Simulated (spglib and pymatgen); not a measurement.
## Mg₃Fe₂H₄(Se₃O₁₀)₂: one structure

Consider the following.

```cif
data_H4Fe2Mg3O20Se6
_chemical_formula_sum 'Mg3 Fe2 H4 Se6 O20'
_space_group_name_H-M_alt 'P 1'
_space_group_IT_number 1
_cell_length_a 6.50456
_cell_length_b 7.98904
_cell_length_c 8.75257
_cell_angle_alpha 85.780
_cell_angle_beta 79.056
_cell_angle_gamma 76.461
loop_
_space_group_symop_operation_xyz
  'x, y, z'
loop_
_atom_site_label
_atom_site_type_symbol
_atom_site_fract_x
_atom_site_fract_y
_atom_site_fract_z
_atom_site_occupancy
Mg1 Mg 0.50000 0.00000 0.00000 1
Mg2 Mg 0.30980 0.67520 0.27000 1
Mg3 Mg 0.69020 0.32480 0.73000 1
Fe1 Fe 0.13620 0.39610 0.12000 1
Fe2 Fe 0.86380 0.60390 0.88000 1
H1 H 0.32010 0.46820 0.54840 1
H2 H 0.67990 0.53180 0.45160 1
H3 H 0.13420 0.63470 0.56290 1
H4 H 0.86580 0.36530 0.43710 1
Se1 Se 0.23810 0.07500 0.37430 1
Se2 Se 0.76190 0.92500 0.62570 1
Se3 Se 0.66840 0.29180 0.13370 1
Se4 Se 0.33160 0.70820 0.86630 1
Se5 Se 0.20050 0.21500 0.77210 1
Se6 Se 0.79950 0.78500 0.22790 1
O1 O 0.33210 0.79690 0.03600 1
O2 O 0.66790 0.20310 0.96400 1
O3 O 0.45340 0.05380 0.22570 1
O4 O 0.54660 0.94620 0.77430 1
O5 O 0.13460 0.90740 0.35260 1
O6 O 0.86540 0.09260 0.64740 1
O7 O 0.06480 0.24780 0.29740 1
O8 O 0.93520 0.75220 0.70260 1
O9 O 0.22990 0.20310 0.96820 1
O10 O 0.77010 0.79690 0.03180 1
O11 O 0.83060 0.43870 0.07240 1
O12 O 0.16940 0.56130 0.92760 1
O13 O 0.41730 0.43220 0.16410 1
O14 O 0.58270 0.56780 0.83590 1
O15 O 0.39770 0.31170 0.68600 1
O16 O 0.60230 0.68830 0.31400 1
O17 O 0.25890 0.57260 0.49110 1
O18 O 0.74110 0.42740 0.50890 1
O19 O 0.02280 0.61900 0.23560 1
O20 O 0.97720 0.38100 0.76440 1
```

Question: Find the space group, the conventional cell and the occupied Wyckoff positions.

Answer: Triclinic, point group -1, Pearson symbol aP35; the primitive cell holds 35 atoms. Sites, in one of the equivalent choices of origin:

Space group P-1 (No. 2); a = 6.5046 Å, b = 7.9890 Å, c = 8.7526 Å, α = 85.78°, β = 79.06°, γ = 76.46°

```
atom  site  symmetry       x       y       z
----  ----  --------  ------  ------  ------
Mg      1d        -1  0.5000  0.0000  0.0000
Mg      2i         1  0.3098  0.6752  0.2700
Fe      2i         1  0.1362  0.3961  0.1200
H       2i         1  0.3201  0.4682  0.5484
H       2i         1  0.1342  0.6347  0.5629
Se      2i         1  0.2381  0.0750  0.3743
Se      2i         1  0.6684  0.2918  0.1337
Se      2i         1  0.2005  0.2150  0.7721
O       2i         1  0.3321  0.7969  0.0360
O       2i         1  0.4534  0.0538  0.2257
O       2i         1  0.1346  0.9074  0.3526
O       2i         1  0.0648  0.2478  0.2974
O       2i         1  0.2299  0.2031  0.9682
O       2i         1  0.8306  0.4387  0.0724
O       2i         1  0.4173  0.4322  0.1641
O       2i         1  0.3977  0.3117  0.6860
O       2i         1  0.2589  0.5726  0.4911
O       2i         1  0.0228  0.6190  0.2356
```

Coordinates from mp-1210726 of the Materials Project (computed, not measured). Worked out with spglib and pymatgen to 0.01 Å.
